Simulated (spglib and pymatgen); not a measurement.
# Pr5Tl3: a form to analyse

```
CELL_PARAMETERS angstrom
     -6.34089     6.34089     3.18114
      6.34089    -6.34089     3.18114
      6.34089     6.34089    -3.18114
ATOMIC_POSITIONS crystal
  Pr 0.21710 0.08598 0.30308
  Pr 0.78290 0.91402 0.69692
  Pr 0.08598 0.78290 0.86888
  Pr 0.91402 0.21710 0.13112
  Pr 0.28290 0.58598 0.86888
  Pr 0.71710 0.41402 0.13112
  Pr 0.41402 0.28290 0.69692
  Pr 0.58598 0.71710 0.30308
  Pr 0.25000 0.75000 0.50000
  Pr 0.75000 0.25000 0.50000
  Tl 0.34002 0.84002 0.18004
  Tl 0.65998 0.15998 0.81996
  Tl 0.84002 0.65998 0.50000
  Tl 0.15998 0.34002 0.50000
  Tl 0.25000 0.25000 0.00000
  Tl 0.75000 0.75000 0.00000
```

### Question
Write the same structure as an XYZ file.

### Answer

```xyz
16
Lattice="-6.3409 6.3409 3.1811 6.3409 -6.3409 3.1811 6.3409 6.3409 -3.1811" Properties=species:S:1:pos:R:3 pbc="T T T"
Pr     1.0904     2.7532     0.0000
Pr     5.2505     3.5877     3.1811
Pr     9.9286     1.0904     0.0000
Pr    -3.5877     5.2505     3.1811
Pr     7.4313     3.5877     0.0000
Pr    -1.0904     2.7532     3.1811
Pr     3.5877     5.2505     0.0000
Pr     2.7532     1.0904     3.1811
Pr     6.3409     0.0000     1.5906
Pr     0.0000     6.3409     1.5906
Tl     4.3121    -2.0288     3.1811
Tl     2.0288     8.3697     0.0000
Tl     2.0288     4.3121     3.1811
Tl     4.3121     2.0288     0.0000
Tl     0.0000     0.0000     1.5906
Tl     0.0000     0.0000     4.7717
```

Coordinates from mp-570469 of the Materials Project (computed, not measured). Worked out with spglib and pymatgen to 0.01 Å.
